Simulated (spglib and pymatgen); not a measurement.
## GaFe2BO5: a form to analyse

The cell below is in an arbitrary setting: basis, origin, orientation and order of atoms are not standard.

```
GaFe2BO5
1.0
    0.00000    12.41178     0.00000
   -9.67285    12.41178     3.05901
    0.00000   -12.41178     3.05901
B Fe Ga O
4 8 4 20
Direct
  0.05022   0.55768   0.18418
  0.27622   0.05768   0.68418
  0.47262   0.59648   0.14538
  0.69862   0.09648   0.64538
  0.15422   0.32618   0.91568
  0.65062   0.82798   0.41388
  0.87442   0.32708   0.91478
  0.37442   0.82708   0.41478
  0.87442   0.32708   0.41478
  0.59462   0.32798   0.91388
  0.37442   0.82708   0.91478
  0.09822   0.82618   0.41568
  0.24172   0.58478   0.15708
  0.77252   0.56938   0.17248
  0.97632   0.08478   0.65708
  0.50712   0.06938   0.67248
  0.24812   0.21138   0.03048
  0.98472   0.95318   0.78868
  0.42702   0.66808   0.07378
  0.28532   0.94278   0.29908
  0.04642   0.44978   0.79208
  0.50072   0.44278   0.79908
  0.32182   0.98608   0.75578
  0.64602   0.17098   0.57088
  0.98912   0.20098   0.54088
  0.22722   0.67098   0.07088
  0.45782   0.16808   0.57378
  0.76412   0.70098   0.04088
  0.03722   0.70438   0.53748
  0.71162   0.94978   0.29208
  0.70242   0.20438   0.03748
  0.46352   0.71138   0.53048
  0.52162   0.98318   0.75868
  0.10282   0.48318   0.25868
  0.29102   0.48608   0.25578
  0.75972   0.45318   0.28868
```

### Question
Determine the space group and list the independent atoms.

### Answer
Orthorhombic, point group mmm, Pearson symbol oP36; the primitive cell holds 36 atoms. Sites, in one of the equivalent choices of origin:

Space group Pbam (No. 55); a = 9.673 Å, b = 12.412 Å, c = 3.059 Å, α = β = γ = 90.00°

```csv
atom,site,symmetry,x,y,z
Ga,4g,..m,0.2423,0.1173,0.0000
Fe,4h,..m,0.0009,0.2780,0.5000
Fe,2b,..2/m,0.5000,0.5000,0.5000
Fe,2c,..2/m,0.0000,0.5000,0.0000
B,4g,..m,0.2694,0.3630,0.0000
O,4g,..m,0.3439,0.4594,0.0000
O,4h,..m,0.1157,0.1423,0.5000
O,4g,..m,0.1261,0.3625,0.0000
O,4h,..m,0.3773,0.0826,0.5000
O,4g,..m,0.3410,0.2654,0.0000
```

Coordinates from mp-1097025 of the Materials Project (computed, not measured). Analysis: spglib and pymatgen, 0.01 Å.
